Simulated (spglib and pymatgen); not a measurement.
# Er(CoSi)2: a form to analyse

Space group I4/mmm (No. 139); a = 3.832 Å, b = 3.832 Å, c = 9.640 Å, α = 90.00°, β = 90.00°, γ = 90.00°

```tsv
atom	site	symmetry	x	y	z
Er	2a	4/mmm	0.0000	0.0000	0.0000
Co	4d	-4m2	0.0000	0.5000	0.2500
Si	4e	4mm	0.0000	0.0000	0.3719
```

Problem. Which reflections appear in the electron diffraction pattern down [111]?

Solution. one of each Friedel pair, out to 0.92 1/Å (kinematic intensities, thin crystal, no double diffraction; above 0.5 % of the strongest):

| hkl | g (1/Å) | d (Å) | I (%) |
|---|---|---|---|
| 1 0 -1 | 0.281 | 3.561 | 6.4 |
| 0 1 -1 | 0.281 | 3.561 | 6.4 |
| 1 -1 0 | 0.369 | 2.710 | 15 |
| 1 1 -2 | 0.423 | 2.362 | 100 |
| 2 -1 -1 | 0.593 | 1.687 | 4.1 |
| 1 -2 1 | 0.593 | 1.687 | 4.1 |
| 2 1 -3 | 0.661 | 1.512 | 24 |
| 1 2 -3 | 0.661 | 1.512 | 24 |
| 2 -2 0 | 0.738 | 1.355 | 64 |
| 3 0 -3 | 0.842 | 1.187 | 14 |
| 0 3 -3 | 0.842 | 1.187 | 14 |
| 2 2 -4 | 0.847 | 1.181 | 15 |
| 3 -1 -2 | 0.851 | 1.175 | 28 |
| 1 -3 2 | 0.851 | 1.175 | 28 |
| 3 1 -4 | 0.924 | 1.083 | 1.8 |
| 1 3 -4 | 0.924 | 1.083 | 1.8 |

Structure: Materials Project mp-3239, relaxed with DFT. Analysis: spglib and pymatgen, 0.01 Å.
